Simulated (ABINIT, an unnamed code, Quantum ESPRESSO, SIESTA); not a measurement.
One structure in several programs: SrOsO3 (Pm-3m, 5 atoms in the cell)

Self-consistent single point.

```xyz
5
Lattice="3.9987 0.0000 0.0000 0.0000 3.9987 0.0000 0.0000 0.0000 3.9987" Properties=species:S:1:pos:R:3 pbc="T T T"
Sr     0.0000     0.0000     0.0000
Os     1.9994     1.9994     1.9994
O      1.9994     1.9994     0.0000
O      0.0000     1.9994     1.9994
O      1.9994     0.0000     1.9994
```
Moments meant for the start (each program seeds them in its own way; μB, in the order of the atoms Sr Os O O O): 0.0 1.0 0.0 0.0 0.0.

All programs got the same cell, k-point mesh and kind of occupations, and the same starting moments (in the unnamed code's words: kpoints.mp_grid.grid = 7 7 7; magnetization.spin_polarized = true; scf.occupations.method = fermi_dirac; scf.occupations.width = 0.136 eV); potentials, basis and cutoffs are each program's usual ones.

```csv
code,model,pressure (GPa),k-points,cutoff
Quantum ESPRESSO,"LDA (PW92), PseudoDojo standard norm-conserving (LDA) pseudopotentials",-15.56,20,85 Ry
unnamed code,"LDA (PW92), PAW files made with PBE",-15.29,20,default
ABINIT,"LDA (PW92), PAW (JTH v2.0 LDA PAW)",-14.06,20,48 Ry
SIESTA,"LDA PW92, numerical atomic orbitals DZP, PseudoDojo LDA standard norm-conserving potentials (rewritten from UPF to PSML)",-12.72,172,grid 350 Ry
```

The spread over the programs that give each value: pressure within 2.84 GPa.

The starting cell comes from a database of computed structures (which also holds hypothetical and non-ambient phases and stackings), without a prior relaxation at this level. Its lattice was rescaled by a random factor within 2.5 % of one. On the unnamed code's run: Spin-orbit coupling is off. The starting moments vanished: the run ended non-magnetic. The program warned that a starting moment was not kept. In the base run, with a pressure of about -15 GPa the cell is away from its equilibrium volume at this level.

### Question
Why do the programs differ, and what cannot be compared?

### Answer
Differences of this kind can come from the potentials, where these differ, and from what each basis and cutoff leave unconverged. The valence holds different numbers of electrons (Quantum ESPRESSO 44, the unnamed code 44, ABINIT 36, SIESTA 44). The zero of total energies and Fermi levels follows the potentials and each program's conventions, so they are not compared here. SIESTA uses small atom-centred bases, whose incompleteness enters pressures, forces and empty levels differently from a plane-wave cutoff. The unnamed code's pressure is given at a fixed set of plane waves, as the other plane-wave codes print theirs; with its correction for the finite basis it is -14.80 GPa (the shift of 0.49 GPa shows how far the cutoff is from converged). The programs reduce the same mesh by symmetry to different extents, which changes the work and not the result.

Left out of this page: GPAW and FLEUR (not drawn, or without a comparable value).

Keys are those of the unnamed code.
